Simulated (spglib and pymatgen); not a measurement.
Total pair distribution g(r) of the ideal crystal, all pairs weighted alike, broadened by a Gaussian of σ = 0.08 Å:

```
r (Å)  g(r)
-----  ----
1.2    0.00
1.3    0.02
1.4    0.50
1.5    2.28
1.6    2.58
1.7    0.82
1.8    0.13
1.9    0.55
2.0    1.44
2.1    0.87
2.2    0.13
2.3    0.16
2.4    0.48
2.5    0.95
2.6    1.28
2.7    1.23
2.8    1.57
2.9    1.43
3.0    0.90
3.1    0.64
3.2    0.56
3.3    0.67
3.4    0.64
3.5    0.72
3.6    1.06
3.7    1.71
3.8    1.48
3.9    0.96
4.0    0.68
4.1    0.89
4.2    1.45
4.3    1.41
4.4    0.89
4.5    0.66
4.6    0.64
4.7    0.75
4.8    0.87
4.9    0.96
5.0    1.35
5.1    1.42
5.2    1.29
5.3    1.06
5.4    0.73
5.5    0.86
5.6    0.94
5.7    0.97
5.8    0.81
5.9    0.78
6.0    0.78
```

Question: Pick the candidate that matches the pair distribution.
(A) Ho2VPO8, I-4m2 (No. 119), a = b = 7.0830 Å, c = 6.1776 Å, α = β = γ = 90.00°
(B) MgVP2O7, C2 (No. 5), a = 6.5797 Å, b = 8.5211 Å, c = 4.5565 Å, α = γ = 90.00°, β = 101.98°
(C) KVPO5, P2₁2₁2₁ (No. 19), a = 7.4724 Å, b = 7.7535 Å, c = 8.5429 Å, α = β = γ = 90.00°

Answer: C, KVPO5, P2₁2₁2₁ (No. 19), a = 7.4724 Å, b = 7.7535 Å, c = 8.5429 Å, α = β = γ = 90.00°

Other candidates: MgVP2O7, DFT-relaxed, Materials Project mp-2217702; Ho2VPO8, DFT-relaxed, Materials Project mp-1223991.

The structure is the DFT-relaxed one (GGA, GGA+U or r2SCAN) of Materials Project entry mp-559431. (spglib and pymatgen; tolerance 0.01 Å.)
